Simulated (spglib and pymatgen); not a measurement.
## Nb₅Ga₁₃: a form to analyse

```yaml
crystal:
  lattice:
    - [1.87875, -20.14542, 0.00000]
    - [1.87875, 20.14542, 0.00000]
    - [0.00000, 0.00000, 3.74555]
  atoms:
    - { symbol: Nb, position: [0.10810, 0.89190, 0.50000] }
    - { symbol: Nb, position: [0.89190, 0.10810, 0.50000] }
    - { symbol: Nb, position: [0.28400, 0.71600, 0.00000] }
    - { symbol: Nb, position: [0.71600, 0.28400, 0.00000] }
    - { symbol: Nb, position: [0.50000, 0.50000, 0.00000] }
    - { symbol: Ga, position: [0.44540, 0.55460, 0.50000] }
    - { symbol: Ga, position: [0.55460, 0.44540, 0.50000] }
    - { symbol: Ga, position: [0.33590, 0.66410, 0.50000] }
    - { symbol: Ga, position: [0.66410, 0.33590, 0.50000] }
    - { symbol: Ga, position: [0.22840, 0.77160, 0.50000] }
    - { symbol: Ga, position: [0.77160, 0.22840, 0.50000] }
    - { symbol: Ga, position: [0.00000, 0.00000, 0.50000] }
    - { symbol: Ga, position: [0.94560, 0.05440, 0.00000] }
    - { symbol: Ga, position: [0.05440, 0.94560, 0.00000] }
    - { symbol: Ga, position: [0.83550, 0.16450, 0.00000] }
    - { symbol: Ga, position: [0.16450, 0.83550, 0.00000] }
    - { symbol: Ga, position: [0.61160, 0.38840, 0.00000] }
    - { symbol: Ga, position: [0.38840, 0.61160, 0.00000] }
```

Compute the reciprocal basis b1, b2, b3 (a_i·b_j = 2π δ_ij).

rows in 1/Å:
```
 1.6722  -0.1559   0.0000
 1.6722   0.1559   0.0000
 0.0000   0.0000   1.6775
```

Zone volume 0.8749 Å⁻³.

Reduce the Γ-centred 10×10×10 Monkhorst–Pack mesh by symmetry and time reversal: how many points are left?

186 of 1000.

Coordinates from mp-1072 of the Materials Project (computed, not measured). By spglib and pymatgen, symprec 0.01 Å.
